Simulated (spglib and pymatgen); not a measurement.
Film: NiI2, R-3m, hexagonal axes (No. 166), a = b = 3.9550 Å, c = 21.0242 Å, α = β = 90.00°, γ = 120.00°.

Substrate: GaN, P6₃mc (No. 186), a = b = 3.1889 Å, c = 5.1924 Å, α = β = 90.00°, γ = 120.00°; face (110).

How well do low-index faces of NiI2 match GaN (110)? Give a small common cell within about 3 % in length and 1 % in angle.

One answer among several that fit: lattice matching after Zur and McGill, cells up to 250 Å², about 3 % in length and 1 % in angle, strain as put on the film; geometry alone, chemistry at the interface ignored.

```
film face  film meshes  substrate meshes  area (Å²)  side 1 (Å)  side 2 (Å)  angle (°)  strain 1 (%)  strain 2 (%)
---------  -----------  ----------------  ---------  ----------  ----------  ---------  ------------  ------------
(001)             none                 –          –           –           –          –             –             –
(100)             none                 –          –           –           –          –             –             –
(110)             none                 –          –           –           –          –             –             –
(012)                6                 6      172.1       11.76       15.16       74.8          -0.9          -0.7
```

GaN: The structure is the DFT-relaxed one (GGA, GGA+U or r2SCAN) of Materials Project entry mp-804.

Coordinates from mp-27638 of the Materials Project (computed, not measured). Worked out with spglib and pymatgen to 0.01 Å.
